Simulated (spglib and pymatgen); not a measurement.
```cif
data_Dy4Zn8
_chemical_formula_sum 'Dy4 Zn8'
_space_group_name_H-M_alt 'Imma'
_space_group_IT_number 74
_space_group_name_Hall '-I 2b 2'
_cell_length_a 4.43905
_cell_length_b 7.05195
_cell_length_c 7.48687
_cell_angle_alpha 90.000
_cell_angle_beta 90.000
_cell_angle_gamma 90.000
loop_
_atom_site_label
_atom_site_type_symbol
_atom_site_symmetry_multiplicity
_atom_site_Wyckoff_symbol
_atom_site_fract_x
_atom_site_fract_y
_atom_site_fract_z
_atom_site_occupancy
Dy1 Dy 4 e 0.00000 0.25000 0.46954 1
Zn1 Zn 8 h 0.00000 0.54580 0.16597 1
```

Question: Describe the stacking of atomic layers parallel to (011) and the surface mesh of an ideal cut.

Answer: Surface mesh 4.439 Å × 5.601 Å, angle 113.3°, area 22.83 Å². The stacking repeats (up to a lateral shift) every 5.133 Å. Layers (atoms within 0.1 Å grouped), per mesh:

```tsv
layer	height (Å)	atoms	gap to next (Å)
1	0.02	Zn Dy	0.84
2	0.86	Zn	1.23
3	2.10	Zn	0.84
4	2.94	Dy Zn	2.21
```

Structure: Materials Project mp-570093, relaxed with DFT. Worked out with spglib and pymatgen to 0.01 Å.
